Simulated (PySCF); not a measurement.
Vertical excitations of a molecule C₃H₅BO₂ from TDA-B3LYP/def2-SVPD run with PySCF, as energy in eV (oscillator strength): 5.44 (0.000), 5.95 (0.083), 6.33 (0.011), 7.05 (0.006), 7.25 (0.000), 7.27 (0.115), 7.41 (0.003), 7.59 (0.015), 7.68 (0.015), 7.71 (0.090). Lowest triplet (TDA): 3.98 eV. Coordinates come from a PBE-D3(BJ)/def2-SVP optimisation. Other conformers were not sampled.

Task: Identify the compound among the candidates.
(A) CB1OC=CO1
(B) OB1CC=CO1
(C) CC#CB(O)O
(D) CB1OCC1=O

Result: B, OB1CC=CO1
